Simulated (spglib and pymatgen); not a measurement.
## AlSiMo6 in Pm-3

Space group Pm-3 (No. 200); a = b = c = 4.9218 Å, α = β = γ = 90.00°

```
atom  site  symmetry       x       y       z
----  ----  --------  ------  ------  ------
Al      1b      m-3.  0.5000  0.5000  0.5000
Si      1a      m-3.  0.0000  0.0000  0.0000
Mo      6f     mm2..  0.0000  0.5000  0.2482
```

Question: List all atoms of the conventional cell.

Answer: 8 atoms, in fractional coordinates:

```json
[
 {"atom": "Al", "x": "0.5000", "y": "0.5000", "z": "0.5000"},
 {"atom": "Si", "x": "0.0000", "y": "0.0000", "z": "0.0000"},
 {"atom": "Mo", "x": "0.0000", "y": "0.5000", "z": "0.2482"},
 {"atom": "Mo", "x": "0.0000", "y": "0.5000", "z": "0.7518"},
 {"atom": "Mo", "x": "0.2482", "y": "0.0000", "z": "0.5000"},
 {"atom": "Mo", "x": "0.5000", "y": "0.2482", "z": "0.0000"},
 {"atom": "Mo", "x": "0.5000", "y": "0.7518", "z": "0.0000"},
 {"atom": "Mo", "x": "0.7518", "y": "0.0000", "z": "0.5000"}
]
```

Coordinates from mp-1228032 of the Materials Project (computed, not measured). By spglib and pymatgen, symprec 0.01 Å.
